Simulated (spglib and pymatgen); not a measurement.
```cif
data_Cu6Li2
_chemical_formula_sum 'Li2 Cu6'
_space_group_name_H-M_alt 'I4/mmm'
_space_group_IT_number 139
_space_group_name_Hall '-I 4 2'
_cell_length_a 3.57908
_cell_length_b 3.57908
_cell_length_c 7.22928
_cell_angle_alpha 90.000
_cell_angle_beta 90.000
_cell_angle_gamma 90.000
loop_
_atom_site_label
_atom_site_type_symbol
_atom_site_symmetry_multiplicity
_atom_site_Wyckoff_symbol
_atom_site_fract_x
_atom_site_fract_y
_atom_site_fract_z
_atom_site_occupancy
Li1 Li 2 a 0.00000 0.00000 0.00000 1
Cu1 Cu 4 d 0.00000 0.50000 0.25000 1
Cu2 Cu 2 b 0.00000 0.00000 0.50000 1
```

Question: Decompose the zone-centre vibrations into irreducible representations and say which are IR or Raman active.

Answer: Point group 4/mmm, 4 atoms in the primitive cell, 12 modes. Γ = B1g + Eg + 3A2u + 3Eu. Acoustic: A2u + Eu. IR active: 2A2u + 2Eu. Raman active: B1g + Eg. Silent: none. (Labels as in phonopy's character tables, standard setting.)

Coordinates from mp-862658 of the Materials Project (computed, not measured). Worked out with spglib and pymatgen to 0.01 Å.
